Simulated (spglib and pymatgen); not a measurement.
KAs4ClO6: a form to analyse

```
KAs4ClO6
1.0
    5.25328     0.00000     0.00000
   -2.62664     4.54947     0.00000
    0.00000     0.00000     8.94579
K As Cl O
1 4 1 6
Direct
  0.00000   0.00000   0.50000
  0.66667   0.33333   0.79555
  0.33333   0.66667   0.20445
  0.33333   0.66667   0.79555
  0.66667   0.33333   0.20445
  0.00000   0.00000   0.00000
  0.00000   0.50000   0.68585
  0.00000   0.50000   0.31415
  0.50000   0.00000   0.68585
  0.50000   0.00000   0.31415
  0.50000   0.50000   0.68585
  0.50000   0.50000   0.31415
```

Problem. Give the reciprocal lattice vectors (with 2π) and the volume of the Brillouin zone.

Solution. rows in 1/Å:
```
1.1960  0.6905  0.0000
0.0000  1.3811  0.0000
0.0000  0.0000  0.7024
```

Zone volume 1.160 Å⁻³.

Problem. How many irreducible k-points remain of a Γ-centred 5×5×3 mesh, with time reversal?

Solution. 10 of 75.

Coordinates from mp-556233 of the Materials Project (computed, not measured). Analysis: spglib and pymatgen, 0.01 Å.
